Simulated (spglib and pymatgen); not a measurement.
The cell below is in an arbitrary setting: basis, origin, orientation and order of atoms are not standard.

```yaml
crystal:
  lattice:
    - [20.45867, 0.00000, 11.37816]
    - [-20.45867, -4.00704, -11.37816]
    - [20.45867, 4.00704, 0.00000]
  atoms:
    - { symbol: Pb, position: [0.47356, 0.30572, 0.32216] }
    - { symbol: Pb, position: [0.86216, 0.52672, 0.54316] }
    - { symbol: Pb, position: [0.97356, 0.96812, 0.98456] }
    - { symbol: Pb, position: [0.36216, 0.52432, 0.54076] }
    - { symbol: Pb, position: [0.17116, 0.83332, 0.34976] }
    - { symbol: Pb, position: [0.05976, 0.39192, 0.90836] }
    - { symbol: Pb, position: [0.67116, 0.83572, 0.35216] }
    - { symbol: Pb, position: [0.55976, 0.05432, 0.57076] }
    - { symbol: S, position: [0.63696, 0.11512, 0.13156] }
    - { symbol: S, position: [0.13696, 0.48552, 0.50196] }
    - { symbol: S, position: [0.39636, 0.24492, 0.76136] }
    - { symbol: S, position: [0.49926, 0.67042, 0.18686] }
    - { symbol: S, position: [0.53406, 0.68962, 0.70606] }
    - { symbol: S, position: [0.28706, 0.81202, 0.32846] }
    - { symbol: S, position: [0.78706, 0.08882, 0.60526] }
    - { symbol: S, position: [0.69026, 0.28552, 0.80196] }
    - { symbol: S, position: [0.74626, 0.54802, 0.56446] }
    - { symbol: S, position: [0.24626, 0.27122, 0.28766] }
    - { symbol: S, position: [0.99926, 0.65482, 0.17126] }
    - { symbol: S, position: [0.43546, 0.84752, 0.86396] }
    - { symbol: S, position: [0.09786, 0.00992, 0.52636] }
    - { symbol: S, position: [0.89636, 0.87452, 0.39096] }
    - { symbol: S, position: [0.19026, 0.42172, 0.93816] }
    - { symbol: S, position: [0.34306, 0.07452, 0.09096] }
    - { symbol: S, position: [0.59786, 0.51252, 0.02896] }
    - { symbol: S, position: [0.03406, 0.70522, 0.72166] }
    - { symbol: S, position: [0.93546, 0.35012, 0.36656] }
    - { symbol: S, position: [0.84306, 0.93832, 0.95476] }
    - { symbol: Sb, position: [0.39806, 0.68262, 0.19906] }
    - { symbol: Sb, position: [0.73986, 0.10612, 0.12256] }
    - { symbol: Sb, position: [0.63526, 0.67742, 0.69386] }
    - { symbol: Sb, position: [0.13526, 0.91982, 0.93626] }
    - { symbol: Sb, position: [0.29346, 0.25392, 0.77036] }
    - { symbol: Sb, position: [0.89806, 0.44022, 0.95666] }
    - { symbol: Sb, position: [0.79346, 0.65972, 0.17616] }
    - { symbol: Sb, position: [0.23986, 0.70032, 0.71676] }
```

**Question.** Reduce this cell to its standard setting and name the space group.

**Answer.** Orthorhombic, point group mmm, Pearson symbol oP36; the primitive cell holds 36 atoms. Sites, in one of the equivalent choices of origin:

Space group Pnma (No. 62); a = 20.4587 Å, b = 4.0070 Å, c = 11.3782 Å, α = β = γ = 90.00°

```
atom  site  symmetry       x       y       z
----  ----  --------  ------  ------  ------
Sb      4c       .m.  0.3686  0.2500  0.3788
Sb      4c       .m.  0.0268  0.7500  0.2029
Pb      4c       .m.  0.2069  0.2500  0.1688
Pb      4c       .m.  0.0955  0.2500  0.4988
S       4c       .m.  0.2674  0.2500  0.4922
S       4c       .m.  0.1297  0.7500  0.3148
S       4c       .m.  0.1688  0.2500  0.7487
S       4c       .m.  0.4796  0.2500  0.1384
S       4c       .m.  0.0764  0.2500  0.0681
```

The structure is the DFT-relaxed one (GGA, GGA+U or r2SCAN) of Materials Project entry mp-504814. (spglib and pymatgen; tolerance 0.01 Å.)
